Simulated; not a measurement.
Related cells compared by their size of the site moment on Ti.

Cell A: a sheet of composition Ti2, 2 atoms, hexagonal cell of 4.50 Å (17.5 Å²), symmetry P6/mmm, 0.0 Å thick under 16 Å of vacuum, in-plane vectors relaxed; planes from bottom to top: Ti2, all atoms in one plane; a model cell; spin state with PBE: parallel moments, net moment 5.1 μB a cell, k-point mesh 18×18×1.
```yaml
crystal:
  lattice:
    - [4.49828, 0.00000, 0.00000]
    - [-2.24914, 3.89562, 0.00000]
    - [0.00000, 0.00000, 16.00000]
  atoms:
    - { symbol: Ti, position: [0.33333, 0.66667, 0.50000] }
    - { symbol: Ti, position: [0.66667, 0.33333, 0.50000] }
```

Cell B: a sheet of composition Ti, 1 atom, square cell of 2.53 Å (6.4 Å²), symmetry P4/mmm, 0.0 Å thick under 16 Å of vacuum, in-plane vectors relaxed; planes from bottom to top: Ti; a model cell; spin state with PBE: net moment 0.7 μB a cell, k-point mesh 22×22×1.
```
Ti
1.0
    2.53472     0.00000     0.00000
    0.00000     2.53472     0.00000
    0.00000     0.00000    16.00000
Ti
1
Cartesian
  0.00000   0.00000   8.00000
```

Computed with an electronic-structure code (plane waves, PAW), its PAW set soft_1, cutoff 500 eV. The structures are at rest with PBE; other levels are single points on them. Neutral cells; Fermi-Dirac smearing of at most 0.10 eV in the solids, energies taken to zero width. The lattices are those relaxed with PBE, so at other levels the solids can be strained. Spin states are those reached from the starting moments, not proven ground states. A dispersion term ran beside these levels; it doesn't touch the electrons. Spin density integrated in a sphere around each atom; mean over the atoms, with the range where they differ.

Values (μB):

```
cell  r2SCAN
----  ------
A       1.94
B       1.16
```

With r2SCAN the value of A exceeds that of B by 0.78 μB.

The program is a quantum-chemistry and plane-wave code.
